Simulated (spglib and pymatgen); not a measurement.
**Tm₂Ni₂Sn in P4/mbm**

```cif
data_Ni4Sn2Tm4
_chemical_formula_sum 'Tm4 Ni4 Sn2'
_space_group_name_H-M_alt 'P4/mbm'
_space_group_IT_number 127
_space_group_name_Hall '-P 4 2ab'
_cell_length_a 7.23331
_cell_length_b 7.23331
_cell_length_c 3.59187
_cell_angle_alpha 90.000
_cell_angle_beta 90.000
_cell_angle_gamma 90.000
loop_
_atom_site_label
_atom_site_type_symbol
_atom_site_symmetry_multiplicity
_atom_site_Wyckoff_symbol
_atom_site_fract_x
_atom_site_fract_y
_atom_site_fract_z
_atom_site_occupancy
Tm1 Tm 4 h 0.17302 0.32698 0.50000 1
Ni1 Ni 4 g 0.37927 0.12073 0.00000 1
Sn1 Sn 2 a 0.00000 0.00000 0.00000 1
```

### Question
Do the factor-group analysis of the Γ-point phonons.

### Answer
Point group 4/mmm, 10 atoms in the primitive cell, 30 modes. Γ = 2A1g + 2A2g + 2B1g + 2B2g + 2Eg + A1u + 3A2u + 2B1u + 6Eu. Acoustic: A2u + Eu. IR active: 2A2u + 5Eu. Raman active: 2A1g + 2B1g + 2B2g + 2Eg. Silent: 2A2g + A1u + 2B1u. (Labels as in phonopy's character tables, standard setting.)

Structure: Materials Project mp-1095204, relaxed with DFT. (spglib and pymatgen; tolerance 0.01 Å.)
